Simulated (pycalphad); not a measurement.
An equivalent pycalphad script:

```python
from pycalphad import Database, equilibrium, calculate, variables as v
import numpy as np
db = Database('COST507.tdb')
comps = ['CR', 'ZN', 'VA']
phases = ['BCC_A2', 'CRZN13', 'CRZN17', 'HCP_ZN', 'LIQUID']
eq = equilibrium(db, comps, phases, {v.X('ZN'): 0.311, v.T: np.arange(1450, 349, -25), v.P: 101325, v.N: 1}, output=['HM', 'SM'])
```

Source of the numbers: pycalphad with the COST 507 light-alloy database (1999); pressure 1 atm. No gas phase is included, though pure Zn would boil below 1177 °C. The data set is of 1999 and partly superseded. Amounts are mole fractions of atoms. Diffusion is slow at the low end, where real alloys seldom reach equilibrium.

Results at three of the temperatures:

```
T = 1300.00 K, P = 101325 Pa, N = 1 mol of atoms
G = -64840 J/mol, H = 33324 J/mol, S = 75.51 J/(mol K)  (SER reference)
chemical potentials (J/mol): Cr -54884, Zn -86897
phase             fraction      x(Cr)      x(Zn)
BCC_A2              0.6571     1.0000   3.47e-05
LIQUID              0.3429     0.0932     0.9068
```

```
T = 1200.00 K, P = 101325 Pa, N = 1 mol of atoms
G = -57447 J/mol, H = 29377 J/mol, S = 72.35 J/(mol K)  (SER reference)
chemical potentials (J/mol): Cr -48526, Zn -77211
phase             fraction      x(Cr)      x(Zn)
BCC_A2              0.6693     1.0000   3.69e-05
LIQUID              0.3307     0.0597     0.9403
```

```
T = 1075.00 K, P = 101325 Pa, N = 1 mol of atoms
G = -48651 J/mol, H = 24845 J/mol, S = 68.37 J/(mol K)  (SER reference)
chemical potentials (J/mol): Cr -40989, Zn -65624
phase             fraction      x(Cr)      x(Zn)
BCC_A2              0.6786     1.0000   3.99e-05
LIQUID              0.3214     0.0323     0.9677
```

Changes of the phase set, refined by bisection:

```csv
T (°C),phases above,phases below
490 ± 1,bcc + liquid,bcc + CRZN13
```

Database names, with the compositions (at.%) that they take in these runs: CRZN13: Zn 93 Cr 7. BCC_A2 is bcc.
